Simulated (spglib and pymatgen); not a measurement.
# BPd3 in Pnma

Space group Pnma (No. 62); a = 5.4863 Å, b = 7.6371 Å, c = 4.8706 Å, α = β = γ = 90.00°

```json
[
 {"atom": "B", "site": "4c", "symmetry": ".m.", "x": "0.3882", "y": "0.2500", "z": "0.0645"},
 {"atom": "Pd", "site": "8d", "symmetry": "1", "x": "0.1793", "y": "0.0718", "z": "0.3249"},
 {"atom": "Pd", "site": "4c", "symmetry": ".m.", "x": "0.0390", "y": "0.2500", "z": "0.8419"}
]
```

The cell is strained by +3 % along [001]; perpendicular directions and fractional coordinates are kept.

Question: Give the symmetry of the changed crystal and its independent sites.

Answer: Orthorhombic, point group mmm (order 8, from 8), Pearson symbol oP16. Sites in one of the equivalent settings:

Space group Pnma (No. 62); a = 5.4863 Å, b = 7.6371 Å, c = 5.0167 Å, α = β = γ = 90.00°

```tsv
atom	site	symmetry	x	y	z
B	4c	.m.	0.3882	0.2500	0.0645
Pd	8d	1	0.1793	0.0718	0.3249
Pd	4c	.m.	0.0390	0.2500	0.8419
```

Structure: Materials Project mp-20517, relaxed with DFT. (spglib and pymatgen; tolerance 0.01 Å.)
